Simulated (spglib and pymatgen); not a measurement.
## LaOs$_{2}$: a form to analyse

Data:

```
CELL_PARAMETERS angstrom
      0.00000     3.86661     3.86661
      3.86661     0.00000     3.86661
      3.86661     3.86661     0.00000
ATOMIC_POSITIONS crystal
  La 0.25000 0.25000 0.25000
  La 0.00000 0.00000 0.00000
  Os 0.62500 0.12500 0.62500
  Os 0.62500 0.62500 0.62500
  Os 0.12500 0.62500 0.62500
  Os 0.62500 0.62500 0.12500
```

Q: Reduce this cell to its standard setting and name the space group.

A: Cubic, point group m-3m, Pearson symbol cF24, cubic Laves (MgCu2 type) structure; the primitive cell holds 6 atoms. Sites, in one of the equivalent choices of origin:

Space group Fd-3m, origin choice 1 (No. 227); a = b = c = 7.7332 Å, α = β = γ = 90.00°

| atom | site | symmetry | x | y | z |
|---|---|---|---|---|---|
| La | 8b | -43m | 0.5000 | 0.5000 | 0.5000 |
| Os | 16c | .-3m | 0.1250 | 0.1250 | 0.1250 |

Coordinates from mp-1768 of the Materials Project (computed, not measured). By spglib and pymatgen, symprec 0.01 Å.
